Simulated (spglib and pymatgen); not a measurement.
Simulated powder pattern, Cu Kα, λ = 1.54184 Å (kinematic, ideal powder, no thermal factors, no anomalous dispersion; the 14 strongest lines at most, above 1 %, up to 2θ = 90°):

| 2θ (°) | I/Imax (%) |
|---|---|
| 25.19 | 42 |
| 25.85 | 100 |
| 27.03 | 67 |
| 27.24 | 34 |
| 30.56 | 31 |
| 34.97 | 16 |
| 37.44 | 38 |
| 37.51 | 17 |
| 38.06 | 25 |
| 41.22 | 20 |
| 46.19 | 22 |
| 46.21 | 25 |
| 46.58 | 18 |
| 53.70 | 29 |

Question: Which structure gives this pattern?
A) Eu(ErS2)2, Pnma (No. 62), a = 11.8408 Å, b = 3.9294 Å, c = 14.1428 Å, α = β = γ = 90.00°
B) La(ErS2)3, P2₁/m (No. 11), a = 11.0353 Å, b = 3.9801 Å, c = 11.2848 Å, α = γ = 90.00°, β = 108.85°
C) Eu5(ZrS4)3, P-62m (No. 189), a = b = 11.7319 Å, c = 3.9165 Å, α = β = 90.00°, γ = 120.00°
D) EuZrS3, Pnma (No. 62), a = 7.1539 Å, b = 9.6659 Å, c = 6.5652 Å, α = β = γ = 90.00°

Answer: A, Eu(ErS2)2, Pnma (No. 62), a = 11.8408 Å, b = 3.9294 Å, c = 14.1428 Å, α = β = γ = 90.00°

Other candidates: Eu5(ZrS4)3, DFT-relaxed, Materials Project mp-1189832; EuZrS3, DFT-relaxed, Materials Project mp-1189927; La(ErS2)3, DFT-relaxed, Materials Project mp-973441.

Coordinates from mp-541052 of the Materials Project (computed, not measured). (spglib and pymatgen; tolerance 0.01 Å.)
